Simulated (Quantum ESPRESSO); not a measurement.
# Co5Ru3: parallel moments in the primitive cell

Wanted: the size of the moments of Co5Ru3 in the parallel state.

Program: Quantum ESPRESSO 7.5. Level of theory: PBE; plane waves with GBRV 1.5 PBE potentials, no spin-orbit coupling. Results are calculated unless marked as measured.

## (1) The structure

It takes space group Pmmm (No. 47, orthorhombic). The conventional cell has a = 3.652 Å, b = 3.652 Å, c = 7.304 Å, α = 90.00°, β = 90.00°, γ = 90.00°. Ru has 4 Ru at 2.58 Å and 8 Co at 2.58 Å nearest. Co has 4 Co at 2.58 Å and 8 Ru at 2.58 Å nearest. Co has 6 Co at 2.58 Å and 6 Ru at 2.58 Å nearest. Ru has 10 Co at 2.58 Å and 2 Ru at 2.58 Å nearest. Co has 8 Co at 2.58 Å and 4 Ru at 2.58 Å nearest. Nearest to Co lie 4 Ru at 2.58 Å and 8 Co at 2.58 Å. Farther neighbours are not listed.

Structure file:

```cif
data_structure
_symmetry_space_group_name_H-M 'Pmmm'
_symmetry_Int_Tables_number 47
_cell_length_a 3.6519
_cell_length_b 3.6519
_cell_length_c 7.3037
_cell_angle_alpha 90.000
_cell_angle_beta 90.000
_cell_angle_gamma 90.000
_cell_volume 97.40
loop_
_atom_site_label
_atom_site_type_symbol
_atom_site_symmetry_multiplicity
_atom_site_Wyckoff_symbol
_atom_site_fract_x
_atom_site_fract_y
_atom_site_fract_z
_atom_site_occupancy
Ru1 Ru 1 a 0.00000 0.00000 0.00000 1
Co1 Co 1 f 0.50000 0.50000 0.00000 1
Co2 Co 2 s 0.50000 0.00000 0.25000 1
Ru2 Ru 2 r 0.00000 0.50000 0.25000 1
Co3 Co 1 c 0.00000 0.00000 0.50000 1
Co4 Co 1 h 0.50000 0.50000 0.50000 1
```

The cell was typed by rule, not taken from a database of measured structures.

## (2) Run 1 (ferro +++++)

The signs are those of the starting moments on the seeded atoms, the atoms that are given a moment.

Input file pw.in:

```
&CONTROL
  calculation = 'scf'
  prefix = 'pwscf'
  outdir = './tmp'
  pseudo_dir = './pseudo'
  disk_io = 'nowf'
/
&SYSTEM
  ibrav = 0
  celldm(1) = 8
  nat = 8
  ntyp = 2
  ecutwfc = 40
  ecutrho = 280
  nbnd = 86
  occupations = 'smearing'
  smearing = 'fd'
  degauss = 0.00367493
  nspin = 2
  starting_magnetization(1) = 0
  starting_magnetization(2) = 0.1
/
&ELECTRONS
  conv_thr = 1.6d-08
  electron_maxstep = 150
  mixing_beta = 0.3
/
ATOMIC_SPECIES
Ru    101.0700 ru_pbe_v1.2.uspp.F.UPF
Co     58.9332 co_pbe_v1.2.uspp.F.UPF
CELL_PARAMETERS alat
   0.8626304489210    0.0000000000000    0.0000000000000
   0.0000000000000    0.8626304489210    0.0000000000000
   0.0000000000000    0.0000000000000    1.7252608978419
ATOMIC_POSITIONS crystal
Ru      0.0000000000    0.0000000000    0.0000000000
Co      0.5000000000    0.5000000000    0.0000000000
Co      0.5000000000    0.0000000000    0.2500000000
Ru      0.0000000000    0.5000000000    0.2500000000
Co      0.0000000000    0.0000000000    0.5000000000
Co      0.5000000000    0.5000000000    0.5000000000
Co      0.5000000000    0.0000000000    0.7500000000
Ru      0.0000000000    0.5000000000    0.7500000000
K_POINTS automatic
9 9 5 0 0 0
```

On the command line:

```console
OMP_NUM_THREADS=1 mpirun -n 4 pw.x -nk 4 -in pw.in > pw.out
```

What it wrote:

```text
Program PWSCF v.7.5 starts

     Message from routine setup:
     using ibrav=0 with symmetry is DISCOURAGED, use correct ibrav instead

     K-points division:     npool     =       4
     Subspace diagonalization in iterative solution of the eigenvalue problem:

     G-vector sticks info
     --------------------
     sticks:   dense  smooth     PW     G-vecs:    dense   smooth      PW
     Sum        1057     601    177                51905    22335    3679

     Using Slab Decomposition

     bravais-lattice index     =            0
     lattice parameter (alat)  =       8.0000  a.u.
     unit-cell volume          =     657.3162 (a.u.)^3
     number of atoms/cell      =            8
     number of atomic types    =            2
     number of electrons       =       133.00
     number of Kohn-Sham states=           86
     kinetic-energy cutoff     =      40.0000  Ry
     charge density cutoff     =     280.0000  Ry
     scf convergence threshold =      1.6E-08
     mixing beta               =       0.3000
     number of iterations used =            8  plain     mixing
     Exchange-correlation= SLA  PW   PBE  PBE
                           (   1   4   3   4   0   0   0)

     celldm(1)=   8.000000  celldm(2)=   0.000000  celldm(3)=   0.000000
     celldm(4)=   0.000000  celldm(5)=   0.000000  celldm(6)=   0.000000

     crystal axes: (cart. coord. in units of alat)
               a(1) = (   0.862630   0.000000   0.000000 )
               a(2) = (   0.000000   0.862630   0.000000 )
               a(3) = (   0.000000   0.000000   1.725261 )

     reciprocal axes: (cart. coord. in units 2 pi/alat)
               b(1) = (  1.159245  0.000000  0.000000 )
               b(2) = (  0.000000  1.159245  0.000000 )
               b(3) = (  0.000000  0.000000  0.579622 )

     PseudoPot. # 1 for Ru read from file:
     ru_pbe_v1.2.uspp.F.UPF
     Pseudo is Ultrasoft + core correction, Zval = 16.0
     Generated by new atomic code, or converted to UPF format
     Using radial grid of  967 points,  6 beta functions with:
                l(1) =   0
                l(2) =   0
                l(3) =   1
                l(4) =   1
                l(5) =   2
                l(6) =   2
     Q(r) pseudized with  8 coefficients,  rinner =    1.300   1.300   1.300
                                                       1.300   1.300

     PseudoPot. # 2 for Co read from file:
     co_pbe_v1.2.uspp.F.UPF
     Pseudo is Ultrasoft + core correction, Zval = 17.0
     Generated by new atomic code, or converted to UPF format
     Using radial grid of  863 points,  6 beta functions with:
                l(1) =   0
                l(2) =   0
                l(3) =   1
                l(4) =   1
                l(5) =   2
                l(6) =   2
     Q(r) pseudized with  8 coefficients,  rinner =    1.200   1.200   1.200
                                                       1.200   1.200

     atomic species   valence    mass     pseudopotential
     Ru               16.00   101.07000     Ru( 1.00)
     Co               17.00    58.93320     Co( 1.00)

     Starting magnetic structure
     atomic species   magnetization
     Ru              0.000
     Co              0.100

      8 Sym. Ops., with inversion, found

   Cartesian axes

     site n.     atom                  positions (alat units)
         1        Ru     tau(   1) = (   0.0000000   0.0000000   0.0000000  )
         2        Co     tau(   2) = (   0.4313152   0.4313152   0.0000000  )
         3        Co     tau(   3) = (   0.4313152   0.0000000   0.4313152  )
         4        Ru     tau(   4) = (   0.0000000   0.4313152   0.4313152  )
         5        Co     tau(   5) = (   0.0000000   0.0000000   0.8626304  )
         6        Co     tau(   6) = (   0.4313152   0.4313152   0.8626304  )
         7        Co     tau(   7) = (   0.4313152   0.0000000   1.2939457  )
         8        Ru     tau(   8) = (   0.0000000   0.4313152   1.2939457  )

     number of k points=    75  Fermi-Dirac smearing, width (Ry)=  0.0037
                       cart. coord. in units 2pi/alat
        k(    1) = (   0.0000000   0.0000000   0.0000000), wk =   0.0024691
        k(    2) = (   0.0000000   0.0000000   0.1159245), wk =   0.0049383
        k(    3) = (   0.0000000   0.0000000   0.2318490), wk =   0.0049383
        k(    4) = (   0.0000000   0.1288050   0.0000000), wk =   0.0049383
        k(    5) = (   0.0000000   0.1288050   0.1159245), wk =   0.0098765
        [... 70 further k-points ...]

     Dense  grid:    51905 G-vectors     FFT dimensions: (  40,  40,  75)

     Smooth grid:    22335 G-vectors     FFT dimensions: (  27,  27,  60)

     Check: negative core charge=   -0.000036
     Generating pointlists ...
     new r_m :   0.2516 (alat units)  2.0129 (a.u.) for type    1
     new r_m :   0.2516 (alat units)  2.0129 (a.u.) for type    2

     Initial potential from superposition of free atoms

     starting charge     124.9999, renormalised to     133.0000

     negative rho (up, down):  1.184E-01 1.184E-01
     Starting wfcs are  104 randomized atomic wfcs

     Self-consistent Calculation

     iteration #  1     ecut=    40.00 Ry     beta= 0.30
     Davidson diagonalization with overlap
     ethr =  1.00E-02,  avg # of iterations =  2.7

     negative rho (up, down):  1.145E-01 1.146E-01

     total energy              =   -2049.51947527 Ry
     estimated scf accuracy    <      82.06533921 Ry

     total magnetization       =     2.84 Bohr mag/cell
     absolute magnetization    =     3.35 Bohr mag/cell

     iteration #  2     ecut=    40.00 Ry     beta= 0.30
     Davidson diagonalization with overlap
     ethr =  1.00E-02,  avg # of iterations =  3.0

     negative rho (up, down):  1.159E-01 1.159E-01

     total energy              =   -2065.62730695 Ry
     estimated scf accuracy    <     151.94210961 Ry

     total magnetization       =     0.32 Bohr mag/cell
     absolute magnetization    =     0.48 Bohr mag/cell

     iteration #  3     ecut=    40.00 Ry     beta= 0.30
     Davidson diagonalization with overlap
     ethr =  1.00E-02,  avg # of iterations =  3.1

     negative rho (up, down):  1.162E-01 1.162E-01

     total energy              =   -2071.91656295 Ry
     estimated scf accuracy    <      24.50113598 Ry

     total magnetization       =     3.10 Bohr mag/cell
     absolute magnetization    =     3.99 Bohr mag/cell

     [... further iterations left out ...]

     iteration # 36     ecut=    40.00 Ry     beta= 0.30
     Davidson diagonalization with overlap
     ethr =  3.75E-11,  avg # of iterations =  1.5

     negative rho (up, down):  1.144E-01 1.168E-01

     total energy              =   -2075.11505169 Ry
     estimated scf accuracy    <       0.00000005 Ry

     total magnetization       =     7.10 Bohr mag/cell
     absolute magnetization    =     8.01 Bohr mag/cell

     iteration # 37     ecut=    40.00 Ry     beta= 0.30
     Davidson diagonalization with overlap
     ethr =  3.62E-11,  avg # of iterations =  1.0

     negative rho (up, down):  1.144E-01 1.168E-01

     total energy              =   -2075.11505168 Ry
     estimated scf accuracy    <       0.00000002 Ry

     total magnetization       =     7.10 Bohr mag/cell
     absolute magnetization    =     8.01 Bohr mag/cell

     iteration # 38     ecut=    40.00 Ry     beta= 0.30
     Davidson diagonalization with overlap
     ethr =  1.49E-11,  avg # of iterations =  2.0

     negative rho (up, down):  1.144E-01 1.168E-01

     total energy              =   -2075.11505170 Ry
     estimated scf accuracy    <       0.00000002 Ry

     total magnetization       =     7.10 Bohr mag/cell
     absolute magnetization    =     8.01 Bohr mag/cell

     iteration # 39     ecut=    40.00 Ry     beta= 0.30
     Davidson diagonalization with overlap
     ethr =  1.39E-11,  avg # of iterations =  1.8

     negative rho (up, down):  1.144E-01 1.168E-01

     Magnetic moment per site  (integrated on atomic sphere of radius R)
     atom   1 (R=0.252)  charge= 13.7335  magn= -0.1346
     atom   2 (R=0.252)  charge= 15.8700  magn=  0.8781
     atom   3 (R=0.252)  charge= 15.8195  magn=  1.2939
     atom   4 (R=0.252)  charge= 13.7219  magn=  0.4096
     atom   5 (R=0.252)  charge= 15.7629  magn=  1.7121
     atom   6 (R=0.252)  charge= 15.7720  magn=  1.5103
     atom   7 (R=0.252)  charge= 15.8195  magn=  1.2939
     atom   8 (R=0.252)  charge= 13.7219  magn=  0.4096

     End of self-consistent calculation

     Number of k-points >= 100: set verbosity='high' to print the bands.

     the Fermi energy is    20.0955 ev

!    total energy              =   -2075.11505171 Ry
     estimated scf accuracy    <          6.2E-09 Ry
     smearing contrib. (-TS)   =      -0.00720471 Ry
     internal energy E=F+TS    =   -2075.10784699 Ry

     The total energy is F=E-TS. E is the sum of the following terms:
     one-electron contribution =    -908.28530501 Ry
     hartree contribution      =     543.69438768 Ry
     xc contribution           =    -241.00140938 Ry
     ewald contribution        =   -1469.51552029 Ry

     total magnetization       =     7.10 Bohr mag/cell
     absolute magnetization    =     8.01 Bohr mag/cell

     convergence has been achieved in  39 iterations

=------------------------------------------------------------------------------=
   JOB DONE.
=------------------------------------------------------------------------------=
```

The job ended after 11 min (4 MPI ranks of Arm Neoverse V1, shared host; peak memory 1 GiB; 44 min of CPU time).

Spin moment in the atom's sphere by atom:

```csv
atom,spin moment in the atom's sphere (μB)
Ru1,-0.13
Co2,0.88
Co3,1.29
Ru4,0.41
Co5,1.71
Co6,1.51
Co7,1.29
Ru8,0.41
```

Numbers from this step:

| Item | Value |
| --- | --- |
| smearing term TS | 0.09803 eV |
| magnetization | 7.099 μB |
| absolute magnetization | 8.015 μB |
| final state | ferromagnetic |

Spin density in the ac plane at fractional y = 0.000, with atoms of Ru and Co within 0.2 Å of it.

Values in e/Å³, 24 rows by 14 columns, each cell a mean:
```
 0.0 -0.1 -0.1  0.0  0.0  0.0  0.0  0.0  0.0  0.0  0.0  0.0 -0.1  0.0
 0.0 -0.1  0.0  0.0  0.0  0.0  0.0  0.0  0.0  0.0  0.0  0.0  0.0  0.0
 0.0  0.0  0.0  0.0  0.0  0.0  0.0  0.0  0.0  0.0  0.0  0.0  0.0  0.0
 0.0  0.0  0.0  0.0  0.0  0.1  0.1  0.2  0.1  0.0  0.0  0.0  0.0  0.0
 0.0  0.0  0.0  0.0  0.1  0.3  0.8  1.2  0.7  0.2  0.1  0.0  0.0  0.0
 0.0  0.0  0.0  0.0  0.2  0.9  2.6  3.9  2.1  0.6  0.1  0.0  0.0  0.0
 0.0  0.0  0.0  0.0  0.2  0.7  2.0  3.1  1.6  0.5  0.1  0.0  0.0  0.0
 0.0  0.0  0.0  0.0  0.0  0.2  0.5  0.6  0.4  0.1  0.0  0.0  0.0  0.0
 0.0  0.0  0.0  0.0  0.0  0.0  0.1  0.1  0.1  0.0  0.0  0.0  0.0  0.0
 0.3  0.2  0.1  0.0  0.0  0.0  0.0  0.0  0.0  0.0  0.0  0.0  0.1  0.2
 1.7  1.0  0.3  0.1  0.0  0.0  0.0  0.0  0.0  0.0  0.0  0.1  0.5  1.2
 5.2  2.7  0.6  0.1  0.0  0.0  0.0  0.0  0.0  0.0  0.0  0.2  1.1  3.4
 4.1  2.2  0.5  0.1  0.0  0.0  0.0  0.0  0.0  0.0  0.0  0.2  0.9  2.7
 1.0  0.6  0.2  0.0  0.0  0.0  0.0  0.0  0.0  0.0  0.0  0.1  0.3  0.7
 0.1  0.1  0.0  0.0  0.0  0.0  0.0  0.0  0.0  0.0  0.0  0.0  0.1  0.1
 0.0  0.0  0.0  0.0  0.0  0.1  0.1  0.2  0.1  0.0  0.0  0.0  0.0  0.0
 0.0  0.0  0.0  0.0  0.1  0.3  0.8  1.2  0.7  0.2  0.0  0.0  0.0  0.0
 0.0  0.0  0.0  0.0  0.2  0.9  2.6  3.9  2.1  0.6  0.1  0.0  0.0  0.0
 0.0  0.0  0.0  0.0  0.2  0.7  2.0  3.1  1.6  0.5  0.1  0.0  0.0  0.0
 0.0  0.0  0.0  0.0  0.1  0.2  0.5  0.6  0.4  0.1  0.0  0.0  0.0  0.0
 0.0  0.0  0.0  0.0  0.0  0.0  0.1  0.1  0.1  0.0  0.0  0.0  0.0  0.0
 0.0  0.0  0.0  0.0  0.0  0.0  0.0  0.0  0.0  0.0  0.0  0.0  0.0  0.0
 0.0 -0.1  0.0  0.0  0.0  0.0  0.0  0.0  0.0  0.0  0.0  0.0 -0.1 -0.1
 0.0  0.0  0.0  0.0  0.0  0.0  0.0  0.0  0.0  0.0  0.0  0.0 -0.1  0.0
```
Columns run along a (3.7 Å), rows up along c (7.3 Å). Atoms in or near the plane, at fractional coordinates: Ru at (0.00, 0.00), Co at (0.50, 0.25), Co at (0.00, 0.50), Co at (0.50, 0.75).

Valence density in the ac plane at fractional y = 0.000, with atoms of Ru and Co within 0.2 Å of it. It is the smooth field of the valence electrons, not physical close to the nuclei.

Ten steps, logarithmic in the rise over the least value, from '0' (-2 e/Å³) to '9' (41 e/Å³), each cell a mean:
```
56644333334566
66544333334456
44443344333444
44334444444344
33334577654333
33344799864333
33344689854333
33334566644333
43333444443333
44433333333444
76543333333457
98643333334479
98543333333468
66443333333456
44433333333344
33334444443333
33334577654333
33344799864333
33344689854333
33334566644333
44434444444444
55443333334445
66544333334466
06644333334566
```
Columns run along a (3.7 Å), rows up along c (7.3 Å). Atoms in or near the plane, at fractional coordinates: Ru at (0.00, 0.00), Co at (0.50, 0.25), Co at (0.00, 0.50), Co at (0.50, 0.75).

(Part 1 of 2 ends here.)

[Logs and program files are shortened in this print: banners, set-up blocks, solver, clock and traceback lines can be left out without a mark of their own.]

[Logs are printed without paths, hosts, clocks, repeated set-up lines and the standing remarks that a program may print on its own settings, such as how far it seeks lower states.]

[Hosts, paths, dates, database ids (printed as entryN), source tags and the programs' standing remarks are cut or masked in the printed files.]

[Where a cell is said to come from a database of computed structures, the database is the Materials Project.]
